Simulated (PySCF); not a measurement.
Gas-phase reaction: 3 CH₃NH₂ ⇌ 3 NH₃ + C₃H₆ (cyclic)

Energies from PySCF (xtb for GFN2), thermal terms from the rigid-rotor harmonic-oscillator model, ideal gas at 1 bar. † marks an energy on the PBE0/def2-TZVP geometry and frequencies; other levels use their own. MP2 and CCSD(T) freeze the core. 6-31G* has spherical d functions here. All species are closed-shell singlets. MP2 isn't extrapolated to the basis-set limit; its ΔH°(298 K) is -1.2 kJ in def2-SVP and -27.1 kJ in def2-TZVPP. CCSD(T) isn't extrapolated to the basis-set limit; its ΔH°(298 K) is 10.0 kJ in def2-SVP and -16.0 kJ in def2-TZVPP. The harmonic model lacks anharmonicity and excited electronic states, which grow with temperature; levels with a mode under 35 cm⁻¹ are left out. Internal rotation in CH₃NH₂ is treated as a harmonic vibration of one conformer, which makes the entropy rough.

ΔH° and ΔS° at 298 K: CCSD(T)/def2-SVP† 10 kJ, 93 J/K; GFN2-xTB 81 kJ, 95 J/K; HF/6-31G* 32 kJ, 95 J/K; HF/def2-TZVP† 2 kJ, 93 J/K; M06-2X/def2-TZVP† -10 kJ, 93 J/K; MP2/def2-SVP† -1 kJ, 93 J/K.

**Question.** With the heat capacities included, give log10 K (1 bar) at 500, 800, 1600, 2000, 2500 K from CCSD(T)/def2-SVP†, GFN2-xTB, HF/6-31G*, HF/def2-TZVP†, M06-2X/def2-TZVP†, MP2/def2-SVP†.

**Answer.** 
```json
[
 {"T (K)": "500", "CCSD(T)/def2-SVP†": "3.9", "GFN2-xTB": "-3.4", "HF/6-31G*": "1.7", "HF/def2-TZVP†": "4.7", "M06-2X/def2-TZVP†": "6.0", "MP2/def2-SVP†": "5.1"},
 {"T (K)": "800", "CCSD(T)/def2-SVP†": "4.4", "GFN2-xTB": "-0.2", "HF/6-31G*": "3.0", "HF/def2-TZVP†": "4.9", "M06-2X/def2-TZVP†": "5.7", "MP2/def2-SVP†": "5.1"},
 {"T (K)": "1600", "CCSD(T)/def2-SVP†": "4.6", "GFN2-xTB": "2.4", "HF/6-31G*": "4.1", "HF/def2-TZVP†": "4.9", "M06-2X/def2-TZVP†": "5.3", "MP2/def2-SVP†": "5.0"},
 {"T (K)": "2000", "CCSD(T)/def2-SVP†": "4.6", "GFN2-xTB": "2.8", "HF/6-31G*": "4.2", "HF/def2-TZVP†": "4.8", "M06-2X/def2-TZVP†": "5.2", "MP2/def2-SVP†": "4.9"},
 {"T (K)": "2500", "CCSD(T)/def2-SVP†": "4.6", "GFN2-xTB": "3.1", "HF/6-31G*": "4.3", "HF/def2-TZVP†": "4.7", "M06-2X/def2-TZVP†": "5.0", "MP2/def2-SVP†": "4.8"}
]
```
